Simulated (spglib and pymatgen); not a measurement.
EuSeClO3: orthorhombic, a = 7.3981 Å, b = 7.2134 Å, c = 9.1079 Å, α = 90.00°, β = 90.00°, γ = 90.00°.

Task: Give the spacings of the planes (312) and (-1 1 2) and the angle between them.

Result: d(312) = 2.077 Å, d(-1 1 2) = 3.416 Å, angle between normals 84.9°; both lie in the zone [0 -2 1].

Task: Compute d for (331) and (021) and their interplanar angle.

Result: d(331) = 1.692 Å, d(021) = 3.353 Å, angle between normals 43.7°; both lie in the zone [1 -3 6].

Task: Compute d for (201) and (113) and their interplanar angle.

Result: d(201) = 3.427 Å, d(113) = 2.617 Å, angle between normals 49.3°; both lie in the zone [-1 -5 2].

Structure: Materials Project mp-639138, relaxed with DFT. (spglib and pymatgen; tolerance 0.01 Å.)
